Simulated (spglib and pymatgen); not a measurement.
An unreduced description of a crystal follows.

```
MgGa
1.0
    2.06709    -1.06190    -4.09513
    0.53741     3.23635    -0.56795
    1.04733     0.37676     3.13791
Ga Mg
1 1
Direct
  0.10764   0.44921   0.90218
  0.60764   0.94921   0.90218
```

Problem. Determine the space group and list the independent atoms.

Solution. Cubic, point group m-3m, Pearson symbol cP2, CsCl type structure; the primitive cell holds 2 atoms. Sites, in one of the equivalent choices of origin:

Space group Pm-3m (No. 221); a = b = c = 3.329 Å, α = β = γ = 90.00°

| atom | site | symmetry | x | y | z |
|---|---|---|---|---|---|
| Mg | 1b | m-3m | 0.5000 | 0.5000 | 0.5000 |
| Ga | 1a | m-3m | 0.0000 | 0.0000 | 0.0000 |

Coordinates from mp-1094849 of the Materials Project (computed, not measured). By spglib and pymatgen, symprec 0.01 Å.
